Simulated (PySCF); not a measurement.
Gas-phase reaction: 2 InH3 + 4 Cl = 2 InCl2 + 3 H2

Computed with PySCF (xtb for GFN2) and rigid-rotor harmonic-oscillator thermochemistry at 1 bar. † marks an energy on the PBE0/def2-TZVP geometry and frequencies; other levels use their own. CCSD(T) freezes the core. Open shells (unrestricted): Cl (multiplicity 2, electronic degeneracy 6), InCl2 (multiplicity 2); the rest are closed-shell singlets. GFN2 has no spin-polarisation term. Spin-orbit splitting is ignored; it lowers the true energy and changes the entropy of Cl. B3LYP is the form with VWN-RPA correlation. In: scalar-relativistic def2 core potential, no spin-orbit coupling. InH3, InCl2: computed as isolated molecules; such fragments, hydroxides, amides, oligomers or adducts are transient or little studied in the gas. CCSD(T) isn't extrapolated to the basis-set limit; its ΔH°(298 K) is -1033.4 kJ in def2-SVP and -1100.9 kJ in def2-TZVPP. The harmonic model lacks anharmonicity and excited electronic states, which grow with temperature; levels with a mode under 35 cm⁻¹ are left out. Soft modes under 120 cm⁻¹ make the harmonic entropy rough for InCl2.

ΔH° and ΔS° at 298 K: B3LYP/def2-TZVP† -1134 kJ, -112 J/K; BLYP/def2-TZVP† -1158 kJ, -112 J/K; CCSD(T)/def2-SVP† -1033 kJ, -112 J/K; CCSD(T)/def2-TZVPP† -1101 kJ, -112 J/K; GFN2-xTB -1234 kJ, -96 J/K; HF/def2-TZVP† -901 kJ, -112 J/K.

Question: With the heat capacities included, give log10 K (1 bar) at 600, 800, 1400, 1800, 2500 K from B3LYP/def2-TZVP†, BLYP/def2-TZVP†, CCSD(T)/def2-SVP†, CCSD(T)/def2-TZVPP†, GFN2-xTB, HF/def2-TZVP†.

Answer: 
| T (K) | B3LYP/def2-TZVP† | BLYP/def2-TZVP† | CCSD(T)/def2-SVP† | CCSD(T)/def2-TZVPP† | GFN2-xTB | HF/def2-TZVP† |
|---|---|---|---|---|---|---|
| 600 | 93.0 | 95.1 | 84.3 | 90.2 | 102.5 | 72.8 |
| 800 | 68.4 | 69.9 | 61.8 | 66.2 | 75.7 | 53.2 |
| 1400 | 36.6 | 37.5 | 32.8 | 35.3 | 41.0 | 27.9 |
| 1800 | 27.0 | 27.7 | 24.1 | 26.1 | 30.6 | 20.3 |
| 2500 | 17.6 | 18.1 | 15.5 | 16.9 | 20.3 | 12.7 |
